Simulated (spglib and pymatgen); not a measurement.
An unreduced description of a crystal follows.

```
Eu(BC)2
1.0
   -3.81865    -3.81865    -7.83651
    0.00000    -3.81865     0.00000
   -3.81865     0.00000     0.00000
B C Eu
4 4 2
Direct
  0.87984   0.09455   0.10782
  0.37984   0.87558   0.88885
  0.87984   0.65661   0.10782
  0.37984   0.87558   0.32679
  0.87984   0.37558   0.79241
  0.37984   0.56017   0.60782
  0.87984   0.37558   0.42323
  0.37984   0.19099   0.60782
  0.12984   0.62558   0.35782
  0.62984   0.12558   0.85782
```

Task: Determine the space group and list the independent atoms.

Result: Tetragonal, point group 4/mmm, Pearson symbol tP10; the primitive cell holds 10 atoms. Sites, in one of the equivalent choices of origin:

Space group P4₂/mmc (No. 131); a = 3.8186 Å, b = 3.8186 Å, c = 7.8365 Å, α = 90.00°, β = 90.00°, γ = 90.00°

| atom | site | symmetry | x | y | z |
|---|---|---|---|---|---|
| Eu | 2e | -4m2 | 0.0000 | 0.0000 | 0.2500 |
| B | 4m | m2m. | 0.5000 | 0.2190 | 0.5000 |
| C | 4k | m2m. | 0.1846 | 0.5000 | 0.5000 |

Structure: Materials Project mp-1079886, relaxed with DFT. By spglib and pymatgen, symprec 0.01 Å.
